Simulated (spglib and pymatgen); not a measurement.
```yaml
crystal:
  lattice:
    - [0.00000, 4.26753, 4.26753]
    - [4.26753, 0.00000, 4.26753]
    - [4.26753, 4.26753, 0.00000]
  atoms:
    - { symbol: K, position: [0.25000, 0.25000, 0.25000] }
    - { symbol: K, position: [0.75000, 0.75000, 0.75000] }
    - { symbol: Na, position: [0.50000, 0.50000, 0.50000] }
    - { symbol: Ru, position: [0.00000, 0.00000, 0.00000] }
    - { symbol: F, position: [0.23691, 0.23691, 0.76309] }
    - { symbol: F, position: [0.76309, 0.76309, 0.23691] }
    - { symbol: F, position: [0.76309, 0.23691, 0.23691] }
    - { symbol: F, position: [0.23691, 0.76309, 0.76309] }
    - { symbol: F, position: [0.23691, 0.76309, 0.23691] }
    - { symbol: F, position: [0.76309, 0.23691, 0.76309] }
```

Give the reciprocal lattice vectors (with 2π) and the volume of the Brillouin zone.

rows in 1/Å:
```
-0.7362   0.7362   0.7362
 0.7362  -0.7362   0.7362
 0.7362   0.7362  -0.7362
```

Zone volume 1.596 Å⁻³.

How many irreducible k-points remain of a Γ-centred 6×6×6 mesh, with time reversal?

16 of 216.

Coordinates from mp-1111874 of the Materials Project (computed, not measured). Worked out with spglib and pymatgen to 0.01 Å.
